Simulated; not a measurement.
# Lattice and modes of Si(1−x)Ge(x) (diamond type start)

Aim: how do volume and zone-centre modes change with x in Si(1−x)Ge(x) (diamond type start)?

Main program and level: unnamed code; DFT LDA, scalar-relativistic, plane waves, PAW; PAW set soft_1.

Most raw output is cut from this account.

### 1. The structure

The structure is cubic, space group Fd-3m (No. 227). The conventional cell has a = 5.430 Å, b = 5.430 Å, c = 5.430 Å, α = 90.00°, β = 90.00°, γ = 90.00°. Nearest to Si lie 4 Si at 2.35 Å.

### 2. First relaxation: x = 0

The cell for x = 0 and its atoms are relaxed from a typed start.

Contents of input.yaml:

```yaml
crystal:
  lattice:
    - [5.43, 0.0, 0.0]
    - [0.0, 5.43, 0.0]
    - [0.0, 0.0, 5.43]
  atoms:
    - { symbol: Si, position: [0.0, 0.0, 0.0] }
    - { symbol: Si, position: [0.5, 0.5, 0.0] }
    - { symbol: Si, position: [0.5, 0.0, 0.5] }
    - { symbol: Si, position: [0.0, 0.5, 0.5] }
    - { symbol: Si, position: [0.25, 0.25, 0.25] }
    - { symbol: Si, position: [0.75, 0.75, 0.25] }
    - { symbol: Si, position: [0.75, 0.25, 0.75] }
    - { symbol: Si, position: [0.25, 0.75, 0.75] }
kpoints:
  mp_grid: { grid: [6, 6, 6], shift: [0.5, 0.5, 0.5] }
hamiltonian:
  xc: lda
  pseudopotentials: { kind: paw, paw: { folder: soft_1 }, xc_functional: pbe }
scf:
  occupations: { method: gaussian, width: 0.02 }
output:
  forces: true
  stress: true
  eigenvalues: true
relax:
  adjacent_minimum: "off"
  f_tol: 0.004
  max_steps: 80
  cell: { stress_tol: 0.04 }
```

On the command line:

```console
dft run input.yaml --threads 4 --pin off --max-ram 16384MiB --backend cpu --events-out ev --progress --plain --runs-dir out
```

It took 2.2 s on 4 threads of Arm Neoverse V2, shared host; peak memory 0.4 GiB.

Relaxation path:

```csv
step,energy less that of the first step (eV),largest force component (eV/Å),pressure (GPa),volume (Å³)
1,0.0000,0.0000,-1.46,160.10
2,-0.0111,0.0000,-0.31,158.13
3,-0.0116,0.0000,0.01,157.60
4*,-0.0115,0.0000,0.01,157.60
```

Relaxation steps marked * repeat the geometry before them on a plane-wave basis chosen anew for their cell, so energy and pressure can jump there.

The run keeps the 192 symmetry operations that it works with, so distortions that break them were not tested.

```csv
"conventional cell, symmetrised",before,after,change
a (Å),5.430,5.402,-0.5 %
b (Å),5.430,5.402,-0.5 %
c (Å),5.430,5.402,-0.5 %
volume (Å³/atom),20.01,19.70,-1.6 %
```

This step gave:

```yaml
pressure: 0.007714 GPa
gap_on_the_k_mesh: 0.7913 eV
volume_per_atom: 19.70 Å³
```

The relaxation ends at 19.70 Å³/atom.

The cell shrank by 1.6 % in volume.

### 3. Relaxation of a member: x = 0

The relaxation for x = 0 is finished with tight tolerances.

input.yaml, the sections that differ from step 2:

```yaml
crystal:
  lattice:
    - [5.4016113756, 0.0, 0.0]
    - [0.0, 5.4016113756, 0.0]
    - [0.0, 0.0, 5.4016113756]
  atoms:
    - { symbol: Si, position: [0.0, 0.0, 0.0] }
    - { symbol: Si, position: [0.5, 0.5, 0.0] }
    - { symbol: Si, position: [0.5, 0.0, 0.5] }
    - { symbol: Si, position: [0.0, 0.5, 0.5] }
    - { symbol: Si, position: [0.25, 0.25, 0.25] }
    - { symbol: Si, position: [0.75, 0.75, 0.25] }
    - { symbol: Si, position: [0.75, 0.25, 0.75] }
    - { symbol: Si, position: [0.25, 0.75, 0.75] }
scf:
  occupations: { method: fixed }
relax:
  adjacent_minimum: "off"
  f_tol: 0.001
  max_steps: 60
  cell: { stress_tol: 0.01 }
# kpoints, hamiltonian, output: as in step 2
```

Wall time 1.3 s (4 threads); peak memory 0.39 GiB; 4.4 s of CPU time.

Little changed from the start: no atom moved by 0.005 Å and no cell edge by 0.1 %.

The forces vanish by symmetry.

### 4. Modes of this member: x = 0

The zone-centre modes follow for x = 0. This cell is a multiple of the primitive cell of the parent lattice, whose zone-edge modes fold onto its centre.

Changes to input.yaml since step 3:

```diff
@@ -22,9 +22,4 @@
 output:
-  forces: true
-  stress: true
   eigenvalues: true
-relax:
-  adjacent_minimum: "off"
-  f_tol: 0.001
-  max_steps: 60
-  cell: { stress_tol: 0.01 }
+phonons:
+  method: dfpt
```

Run time: 3.2 s. Hardware: 4 threads; peak memory 0.6 GiB; 12 s of CPU time.

Numbers from this step:

* sum-rule residual before enforcement: 2.64e-5 eV/Å²
* highest mode at the zone centre of this cell (no LO-TO term): 513.2 cm⁻¹
* lowest mode at the zone centre of this cell, translations apart: 136.3 cm⁻¹

Patterns of degenerate modes are one choice out of their space. Modes at Γ:

```csv
mode,frequency (cm⁻¹)
1,0.0
2,0.0
3,0.0
4,136.3
5,136.3
6,136.3
7,136.3
8,136.3
9,136.3
10,408.6
11,408.6
12,408.6
13,408.6
14,408.6
15,408.6
16,461.0
17,461.0
18,461.0
19,461.0
20,461.0
21,461.0
22,513.2
23,513.2
24,513.2
```

Displacements in mode 5 (136.3 cm⁻¹), the largest set to 1:
```
Si1  0.00 -0.14 -1.00
Si2 -0.61  0.25  1.00
Si3  0.61  0.14  0.40
Si4  0.00 -0.25 -0.40
Si5 -0.25 -1.00  0.11
Si6  0.35  0.39 -0.11
Si7 -0.35  1.00  0.50
Si8  0.25 -0.39 -0.50
```

Displacements in mode 23 (513.2 cm⁻¹), the largest set to 1:
```
Si1  0.00  1.00 -0.42
Si2  0.00  1.00 -0.42
Si3  0.00  1.00 -0.42
Si4  0.00  1.00 -0.42
Si5  0.00 -1.00  0.42
Si6  0.00 -1.00  0.42
Si7  0.00 -1.00  0.42
Si8  0.00 -1.00  0.42
```

With the three translations set apart, the lowest mode of the cell is real, 136 cm⁻¹, and the highest lies at 513.2 cm⁻¹.

### 5. First relaxation: x = 1

The cell for x = 1 and its atoms are relaxed from a typed start.

System of this step: Ge. Symmetry: Fd-3m, No. 227, cubic system. The conventional cell has a = 5.660 Å, b = 5.660 Å, c = 5.660 Å, α = 90.00°, β = 90.00°, γ = 90.00°. Nearest to Ge lie 4 Ge at 2.45 Å.

Contents of input.yaml:

```yaml
crystal:
  lattice:
    - [5.66, 0.0, 0.0]
    - [0.0, 5.66, 0.0]
    - [0.0, 0.0, 5.66]
  atoms:
    - { symbol: Ge, position: [0.0, 0.0, 0.0] }
    - { symbol: Ge, position: [0.5, 0.5, 0.0] }
    - { symbol: Ge, position: [0.5, 0.0, 0.5] }
    - { symbol: Ge, position: [0.0, 0.5, 0.5] }
    - { symbol: Ge, position: [0.25, 0.25, 0.25] }
    - { symbol: Ge, position: [0.75, 0.75, 0.25] }
    - { symbol: Ge, position: [0.75, 0.25, 0.75] }
    - { symbol: Ge, position: [0.25, 0.75, 0.75] }
kpoints:
  mp_grid: { grid: [6, 6, 6], shift: [0.5, 0.5, 0.5] }
hamiltonian:
  xc: lda
  pseudopotentials: { kind: paw, paw: { folder: soft_1 }, xc_functional: pbe }
scf:
  occupations: { method: gaussian, width: 0.02 }
output:
  forces: true
  stress: true
  eigenvalues: true
relax:
  adjacent_minimum: "off"
  f_tol: 0.004
  max_steps: 80
  cell: { stress_tol: 0.04 }
```

The job ended after 6.7 s (4 threads; peak memory 0.59 GiB).

Step by step:

```csv
step,energy less that of the first step (eV),largest force component (eV/Å),pressure (GPa),volume (Å³)
1,0.0000,0.0000,-1.43,181.32
2,-0.0173,0.0000,-0.18,178.05
3,-0.0177,0.0000,0.01,177.58
4*,-0.0169,0.0000,0.01,177.58
```

Relaxation steps marked * repeat the geometry before them on a plane-wave basis chosen anew for their cell, so energy and pressure can jump there.

The run keeps the 192 symmetry operations that it works with, so distortions that break them were not tested.

```csv
"conventional cell, symmetrised",before,after,change
a (Å),5.660,5.621,-0.7 %
b (Å),5.660,5.621,-0.7 %
c (Å),5.660,5.621,-0.7 %
volume (Å³/atom),22.67,22.20,-2.1 %
```

The relaxation ends at 22.20 Å³/atom.

The cell shrank by 2.1 % in volume.

### 6. Relaxation of a member: x = 1

The relaxation for x = 1 is finished with tight tolerances.

input.yaml, the sections that differ from step 5:

```yaml
crystal:
  lattice:
    - [5.6208007304, 0.0, 0.0]
    - [0.0, 5.6208007304, 0.0]
    - [0.0, 0.0, 5.6208007304]
  atoms:
    - { symbol: Ge, position: [0.0, 0.0, 0.0] }
    - { symbol: Ge, position: [0.5, 0.5, 0.0] }
    - { symbol: Ge, position: [0.5, 0.0, 0.5] }
    - { symbol: Ge, position: [0.0, 0.5, 0.5] }
    - { symbol: Ge, position: [0.25, 0.25, 0.25] }
    - { symbol: Ge, position: [0.75, 0.75, 0.25] }
    - { symbol: Ge, position: [0.75, 0.25, 0.75] }
    - { symbol: Ge, position: [0.25, 0.75, 0.75] }
scf:
  occupations: { method: fixed }
relax:
  adjacent_minimum: "off"
  f_tol: 0.001
  max_steps: 60
  cell: { stress_tol: 0.01 }
# kpoints, hamiltonian, output: as in step 5
```

Run time: 3.8 s. Hardware: 4 threads; peak memory 0.58 GiB.

Little changed from the start: no atom moved by 0.005 Å and no cell edge by 0.1 %.

The forces vanish by symmetry.

### 7. Modes of this member: x = 1

The zone-centre modes follow for x = 1. This cell is a multiple of the primitive cell of the parent lattice, whose zone-edge modes fold onto its centre.

Changes to input.yaml since step 6:

```diff
@@ -22,9 +22,4 @@
 output:
-  forces: true
-  stress: true
   eigenvalues: true
-relax:
-  adjacent_minimum: "off"
-  f_tol: 0.001
-  max_steps: 60
-  cell: { stress_tol: 0.01 }
+phonons:
+  method: dfpt
```

The job ended after 13 s (4 threads; peak memory 1.2 GiB; 48 s of CPU time).

Patterns of degenerate modes are one choice out of their space. Modes at Γ:

```csv
mode,frequency (cm⁻¹)
1,0.0
2,0.0
3,0.0
4,73.5
5,73.5
6,73.5
7,73.5
8,73.5
9,73.5
10,235.0
11,235.0
12,235.0
13,235.0
14,235.0
15,235.0
16,267.0
17,267.0
18,267.0
19,267.0
20,267.0
21,267.0
22,294.4
23,294.4
24,294.4
```

Displacements in mode 5 (73.5 cm⁻¹), the largest set to 1:
```
Ge1  0.12  0.28  0.06
Ge2  1.00  0.51 -0.06
Ge3 -1.00 -0.28 -0.02
Ge4 -0.12 -0.51  0.02
Ge5  0.42  0.60 -0.56
Ge6  0.38  0.52  0.56
Ge7 -0.38 -0.60 -0.33
Ge8 -0.42 -0.52  0.33
```

Displacements in mode 19 (267.0 cm⁻¹), the largest set to 1:
```
Ge1  0.00  0.38 -0.71
Ge2 -0.46 -0.39  0.71
Ge3  0.46 -0.38  0.84
Ge4  0.00  0.39 -0.84
Ge5 -0.06  1.00 -0.62
Ge6  0.07 -0.54  0.62
Ge7 -0.07 -1.00  0.16
Ge8  0.06  0.54 -0.16
```

With the three translations set apart, the lowest mode of the cell is real, 73.5 cm⁻¹, and the highest lies at 294.4 cm⁻¹.

### 8. First relaxation: x = 0.5

The cell for x = 0.5 and its atoms are relaxed from a typed start.

System of this step: SiGe. It takes space group Pmma (No. 51, orthorhombic). The conventional cell has a = 3.921 Å, b = 3.921 Å, c = 5.545 Å, α = 90.00°, β = 90.00°, γ = 90.00°. Nearest to Si lie 2 Si at 2.40 Å and 2 Ge at 2.40 Å. Ge has 2 Ge at 2.40 Å and 2 Si at 2.40 Å nearest. Farther neighbours are not listed.

Contents of input.yaml:

```yaml
crystal:
  lattice:
    - [5.545, 0.0, 0.0]
    - [0.0, 5.545, 0.0]
    - [0.0, 0.0, 5.545]
  atoms:
    - { symbol: Si, position: [0.5, 0.0, 0.5] }
    - { symbol: Si, position: [0.0, 0.5, 0.5] }
    - { symbol: Si, position: [0.75, 0.25, 0.75] }
    - { symbol: Si, position: [0.25, 0.75, 0.75] }
    - { symbol: Ge, position: [0.0, 0.0, 0.0] }
    - { symbol: Ge, position: [0.5, 0.5, 0.0] }
    - { symbol: Ge, position: [0.25, 0.25, 0.25] }
    - { symbol: Ge, position: [0.75, 0.75, 0.25] }
kpoints:
  mp_grid: { grid: [6, 6, 6], shift: [0.5, 0.5, 0.5] }
hamiltonian:
  xc: lda
  pseudopotentials: { kind: paw, paw: { folder: soft_1 }, xc_functional: pbe }
scf:
  occupations: { method: gaussian, width: 0.02 }
output:
  forces: true
  stress: true
  eigenvalues: true
relax:
  adjacent_minimum: "off"
  f_tol: 0.004
  max_steps: 80
  cell: { stress_tol: 0.04 }
```

Wall time 17 s (4 threads); peak memory 0.6 GiB.

Step by step:

```csv
step,energy less that of the first step (eV),largest force component (eV/Å),pressure (GPa),volume (Å³)
1,0.0000,0.4723,-1.86,170.49
2,-0.0751,0.0354,-0.39,167.25
3,-0.0763,0.0181,-0.05,166.57
4,-0.0764,0.0011,0.01,166.46
5*,-0.0759,0.0012,0.01,166.46
```

Relaxation steps marked * repeat the geometry before them on a plane-wave basis chosen anew for their cell, so energy and pressure can jump there.

The run keeps the 16 symmetry operations that it works with, so distortions that break them were not tested.

```csv
cell as run,before,after,change
a (Å),5.545,5.502,-0.8 %
b (Å),5.545,5.502,-0.8 %
c (Å),5.545,5.498,-0.8 %
γ (°),90.00,90.06,+0.1 %
volume (Å³/atom),21.31,20.81,-2.4 %
```

The atoms that moved most (Å, as changes of fractional coordinates times the final cell):

```csv
atom,dx,dy,dz,length
Ge7,0.000,0.000,0.030,0.030
Ge8,0.000,0.000,0.030,0.030
Ge5,0.000,0.000,-0.030,0.030
Ge6,0.000,0.000,-0.030,0.030
Si3,0.000,0.000,-0.027,0.027
Si4,0.000,0.000,-0.027,0.027
Si1,0.000,0.000,0.027,0.027
Si2,0.000,0.000,0.027,0.027
```

Final coordinates:

```cif
data_structure
_symmetry_space_group_name_H-M 'P 1'
_symmetry_Int_Tables_number 1
_cell_length_a 5.5022
_cell_length_b 5.5022
_cell_length_c 5.4982
_cell_angle_alpha 90.000
_cell_angle_beta 90.000
_cell_angle_gamma 90.064
_cell_volume 166.46
loop_
_atom_site_label
_atom_site_type_symbol
_atom_site_fract_x
_atom_site_fract_y
_atom_site_fract_z
_atom_site_occupancy
Si1 Si 0.50000 0.00000 0.50489 1
Si2 Si 0.00000 0.50000 0.50489 1
Si3 Si 0.75000 0.25000 0.74511 1
Si4 Si 0.25000 0.75000 0.74511 1
Ge5 Ge 0.00000 0.00000 0.99450 1
Ge6 Ge 0.50000 0.50000 0.99450 1
Ge7 Ge 0.25000 0.25000 0.25550 1
Ge8 Ge 0.75000 0.75000 0.25550 1
```

The relaxation ends at 20.81 Å³/atom.

The cell shrank by 2.4 % in volume. First to last step the energy falls by 0.076 eV, across changes of basis; the largest move, 0.030 Å, is that of Ge7 and 3 other atoms alike.

### 9. A member of the series: x = 0.5

The relaxation for x = 0.5 is finished with tight tolerances.

input.yaml, the sections that differ from step 8:

```yaml
crystal:
  lattice:
    - [5.5022385257, -0.0030867893, 0.0]
    - [-0.0030867893, 5.5022385257, 0.0]
    - [0.0, 0.0, 5.4981772439]
  atoms:
    - { symbol: Si, position: [0.5, 0.0, 0.5048882111] }
    - { symbol: Si, position: [0.0, 0.5, 0.5048882111] }
    - { symbol: Si, position: [0.75, 0.25, 0.7451117889] }
    - { symbol: Si, position: [0.25, 0.75, 0.7451117889] }
    - { symbol: Ge, position: [0.0, 0.0, -0.0055046111] }
    - { symbol: Ge, position: [0.5, 0.5, -0.0055046111] }
    - { symbol: Ge, position: [0.25, 0.25, 0.2555046111] }
    - { symbol: Ge, position: [0.75, 0.75, 0.2555046111] }
scf:
  occupations: { method: fixed }
relax:
  adjacent_minimum: "off"
  f_tol: 0.001
  max_steps: 60
  cell: { stress_tol: 0.01 }
# kpoints, hamiltonian, output: as in step 8
```

Elapsed: 13 s, on 4 threads; peak memory 0.59 GiB.

Little changed from the start: no atom moved by 0.005 Å and no cell edge by 0.1 %.

The largest force component left is 0.52 meV/Å.

### 10. Zone-centre modes of the member: x = 0.5

The zone-centre modes follow for x = 0.5. This cell is a multiple of the primitive cell of the parent lattice, whose zone-edge modes fold onto its centre.

input.yaml, the sections that differ from step 9:

```yaml
crystal:
  lattice:
    - [5.5023030309, -0.0038655821, 0.0]
    - [-0.0038655821, 5.5023030309, 0.0]
    - [0.0, 0.0, 5.4984812507]
  atoms:
    - { symbol: Si, position: [0.5, 0.0, 0.5048761025] }
    - { symbol: Si, position: [0.0, 0.5, 0.5048761025] }
    - { symbol: Si, position: [0.75, 0.25, 0.7451238975] }
    - { symbol: Si, position: [0.25, 0.75, 0.7451238975] }
    - { symbol: Ge, position: [0.0, 0.0, -0.0055267044] }
    - { symbol: Ge, position: [0.5, 0.5, -0.0055267044] }
    - { symbol: Ge, position: [0.25, 0.25, 0.2555267044] }
    - { symbol: Ge, position: [0.75, 0.75, 0.2555267044] }
output:
  eigenvalues: true
phonons:
  method: dfpt
# kpoints, hamiltonian, scf: as in step 9
# relax: removed
```

The job ended after 47 s (4 threads; peak memory 1.5 GiB; 3 min of CPU time).

Without the LO-TO term. Patterns of degenerate modes are one choice out of their space. The modes at Γ (shares of kinetic energy by element, %):

```csv
mode,frequency (cm⁻¹),Si %,Ge %
1,0.0,28,72
2,0.0,28,72
3,0.0,28,72
4,82.5,9,91
5,82.5,9,91
6,97.1,24,76
7,106.6,72,28
8,114.2,45,55
9,114.2,45,55
10,261.6,2,98
11,261.6,2,98
12,265.5,4,96
13,282.5,1,99
14,304.5,56,44
15,304.5,56,44
16,325.9,72,28
17,372.4,72,28
18,387.4,88,12
19,387.4,88,12
20,417.4,76,24
21,435.2,99,1
22,435.2,99,1
23,455.8,96,4
24,485.4,99,1
```

With the three translations set apart, the lowest mode of the cell is real, 82.5 cm⁻¹, and the highest lies at 485.4 cm⁻¹.

Between step 4 and this run (SiGe and x 0.5) the value for the highest mode at the zone centre of this cell (no LO-TO term) moves from 513 cm⁻¹ to 485 cm⁻¹ (-5 %).

### 11. The series together

The members are set side by side, also those not shown above.

One ordering for each x; the mixing energy is counted from the straight line between the two end members. Cells along the composition range:

```csv
x,space group,mixing energy (meV/atom),volume (Å³/atom),first cell vector (Å),third cell vector (Å)
0,Fd-3m,0,19.7,5.402,5.402
0.125,P-43m,3.45,19.95,5.425,5.425
0.25,R-3m,5.87,20.22,5.449,5.449
0.375,Cmm2,7.92,20.5,5.475,5.473
0.5,Pmma,8.7,20.81,5.502,5.498
0.625,Cmm2,8.74,21.12,5.529,5.527
0.75,R-3m,7.19,21.46,5.558,5.558
0.875,P-43m,4.6,21.82,5.589,5.589
1,Fd-3m,0,22.2,5.621,5.621
```

Levels at the zone centre of the cell, translations apart; modes folded in from the zone edge are among them, so a column need not follow one mode. Zone-centre values along the composition range:

```csv
x,lowest level (cm⁻¹),highest level (cm⁻¹)
0,136.3,513.2
0.125,112.9,502.4
0.25,99.33,498.8
0.375,87.07,488.6
0.5,82.48,485.4
0.625,76.01,463.4
0.75,73.16,451
0.875,73.49,384.2
1,73.53,294.4
```

### 12. Results

```
members              : 9
highest level, x = 0 : 513.2 cm⁻¹
highest level, x = 1 : 294.4 cm⁻¹
```

In words: The volume departs from the straight line between the end members by at most -0.67 %, at x = 0.5. The mixing energy is largest in size at x = 0.625, +8.7 meV/atom, so these ordered cells lie above the separated end members at zero temperature. A cell of 8 atoms repeats one ordering, while a real alloy is disordered, so its lines broaden and gaps and mixing energies differ. These are harmonic frequencies at zero temperature: anharmonic shifts, linewidths and thermal expansion are left out. The PAW files were made for PBE; the program adapts parts of them to the functional of the run, but their partial waves stay those of PBE, an approximation that was not tested in this session. The k mesh is shifted off Γ, so the gap on the mesh misses a band edge that lies there.

[Logs are printed without paths, hosts, clocks, repeated set-up lines and the standing remarks that a program may print on its own settings, such as how far it seeks lower states.]

[Hosts, paths, dates, database ids (printed as entryN), source tags and the programs' standing remarks are cut or masked in the printed files.]
